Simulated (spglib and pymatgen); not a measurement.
Total pair distribution g(r) of the ideal crystal, all pairs weighted alike, broadened by a Gaussian of σ = 0.08 Å:

(r (Å), g(r)): (1.6, 0.00); (1.7, 0.01); (1.8, 0.34); (1.9, 1.96); (2.0, 2.87); (2.1, 1.18); (2.2, 0.43); (2.3, 0.45); (2.4, 0.89); (2.5, 2.24); (2.6, 3.11); (2.7, 2.43); (2.8, 0.93); (2.9, 0.33); (3.0, 0.29); (3.1, 0.21); (3.2, 0.12); (3.3, 0.20); (3.4, 0.50); (3.5, 0.88); (3.6, 1.22); (3.7, 1.48); (3.8, 1.36); (3.9, 0.98); (4.0, 1.09); (4.1, 1.09); (4.2, 0.91); (4.3, 1.08); (4.4, 1.32); (4.5, 1.62); (4.6, 1.19); (4.7, 0.70); (4.8, 0.58); (4.9, 0.90); (5.0, 1.39); (5.1, 1.21); (5.2, 1.04); (5.3, 0.81); (5.4, 0.69); (5.5, 0.70); (5.6, 0.75); (5.7, 0.83); (5.8, 1.03); (5.9, 0.94); (6.0, 0.85)

Task: Pick the candidate that matches the pair distribution.
A) Fe5C2, C2/c (No. 15), a = 11.6026 Å, b = 4.5073 Å, c = 4.9896 Å, α = γ = 90.00°, β = 97.57°
B) Fe3Ge, Fm-3m (No. 225), a = b = c = 5.7512 Å, α = β = γ = 90.00°
C) FeSi2, P4/mmm (No. 123), a = b = 2.6794 Å, c = 5.1049 Å, α = β = γ = 90.00°

Result: A, Fe5C2, C2/c (No. 15), a = 11.6026 Å, b = 4.5073 Å, c = 4.9896 Å, α = γ = 90.00°, β = 97.57°

Other candidates: Fe3Ge, DFT-relaxed, Materials Project mp-20711; FeSi2, DFT-relaxed, Materials Project mp-20738.

The structure is the DFT-relaxed one (GGA, GGA+U or r2SCAN) of Materials Project entry mp-2794. Analysis: spglib and pymatgen, 0.01 Å.
